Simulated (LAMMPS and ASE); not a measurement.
Interatomic potentials scored against PBE on 8 thermal frames of Ta melt or glass, 48 atoms, from DFT MD at 2960 K and 0 GPa (started from the melt; by its diffusion the run was arrested, a glass or viscous melt).

Reference: DFT, PBE, plane waves, the unnamed code's default PAW set, run with the unnamed code at one k-point, whose own sampling error enters the misses (most for metals); rms force 1.56 eV/Å, static pressure -1.1 GPa, which carries the basis error of a finite cutoff. Potentials ran in LAMMPS and ASE. The MPtrj networks were trained on PBE and PBE+U, and their training set holds relaxations of crystals, many of these compositions among them. Potentials trained on another functional, or fitted to measurement, also carry the gap between that and the reference.

- CHGNet 0.3.0: CHGNet 0.3.0, trained on MPtrj (PBE and PBE+U)
- Ta_param.pod: classical MD, LAMMPS pair style pod, file Ta_param.pod
- EAM-type CuTa.eam.alloy: classical MD, LAMMPS pair style eam/alloy, file CuTa.eam.alloy
- CHGNet r2SCAN: CHGNet transfer-learned on r2SCAN data
- fitted Lennard-Jones: Lennard-Jones 12-6 pair potential, with sigma and epsilon fitted to these very forces
- SNAP Ta06A.snap: classical MD, LAMMPS pair style snap, file Ta06A.snap
- MEAM library.meam-Ta: classical MD, LAMMPS pair style meam, file library.meam (library.meam-Ta)
- SevenNet-0: SevenNet-0, trained on MPtrj
- SevenNet-l3i5: SevenNet-l3i5, trained on MPtrj

| potential | force RMSE (eV/Å) | RMSE over rms force | force correlation | relative energy RMSE (meV/atom) | static pressure miss (GPa) |
|---|---|---|---|---|---|
| SevenNet-l3i5 | 0.27 | 0.17 | 0.99 | 4.5 | -0.8 |
| SevenNet-0 | 0.33 | 0.21 | 0.98 | 6.9 | -2.4 |
| SNAP Ta06A.snap | 0.33 | 0.21 | 0.98 | 11 | -7.3 |
| CHGNet 0.3.0 | 0.35 | 0.22 | 0.98 | 9.9 | -4.8 |
| EAM-type CuTa.eam.alloy | 0.36 | 0.23 | 0.97 | 9.3 | -7.8 |
| Ta_param.pod | 0.44 | 0.28 | 0.96 | 9.2 | -5.8 |
| fitted Lennard-Jones | 0.69 | 0.44 | 0.90 | 22 | +6.7 |
| CHGNet r2SCAN | 0.81 | 0.52 | 0.97 | 18 | -7.8 |
| MEAM library.meam-Ta | 2.1 | 1.35 | 0.59 | 50 | -2.0 |

Caution: the potential MEAM library.meam-Ta is a first-neighbour MEAM set with a 4 Å cutoff, used here without a parameter file and away from the static properties it was fitted to.
